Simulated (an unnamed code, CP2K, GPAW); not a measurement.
## AlAu2 (P1, 3 atoms in the cell) computed with different codes at matched settings

Self-consistent single point.

```yaml
crystal:
  lattice:
    - [-1.67152, 1.67152, 4.39907]
    - [1.67152, -1.67152, 4.39907]
    - [1.67152, 1.67152, -4.39907]
  atoms:
    - { symbol: Al, position: [0.01331, 0.00681, 0.01482] }
    - { symbol: Au, position: [0.66123, 0.67539, 0.02523] }
    - { symbol: Au, position: [0.32546, 0.31779, 0.95994] }
```

Shared settings, as the unnamed code writes them: kpoints.mp_grid.grid = 6 6 8; scf.occupations.method = gaussian; scf.occupations.width = 0.1 eV. Potentials and cutoffs stand in the table.

| code | model | pressure (GPa) | largest force (eV/Å) | cutoff |
|---|---|---|---|---|
| unnamed code | PBEsol, PAW files made with PBE | -1.43 | 0.577 | 420 eV |
| CP2K | PBEsol, GPW, DZVP-MOLOPT-SR-GTH basis, GTH-PBE potentials (GTH_POTENTIALS) | 4.28 | 0.707 | grid 500 Ry |
| GPAW | PBEsol, GPAW PAW datasets PBEsol (made by gpaw-setup) | 0.21 | 0.624 | 550 eV |

Size of the force on each atom (eV/Å): Sizes of forces hide their directions.

| code | Al1 | Au2 | Au3 |
|---|---|---|---|
| unnamed code | 0.193 | 0.438 | 0.577 |
| CP2K | 0.237 | 0.541 | 0.707 |
| GPAW | 0.206 | 0.477 | 0.624 |

On the unnamed code's run: spin-orbit coupling is off.

The spread over the programs that give each value: pressure within 5.71 GPa; largest force within 0.130 eV/Å.

CP2K uses small atom-centred bases, whose incompleteness enters pressures, forces and empty levels differently from a plane-wave cutoff. The unnamed code's pressure is given at a fixed set of plane waves, as the other plane-wave codes print theirs; with its correction for the finite basis it is -1.39 GPa. In the pressure, CP2K (by 4.89) lies more than 1 GPa from the median of the plane-wave programs. In the force vectors, CP2K (by 0.118) lies more than 0.08 eV/Å from the median of the plane-wave programs.

The starting cell comes from a database of computed structures (which also holds hypothetical and non-ambient phases and stackings), without a prior relaxation at this level. Its atoms were displaced at random from the sites of space group no. 139.

Keys are those of the unnamed code.
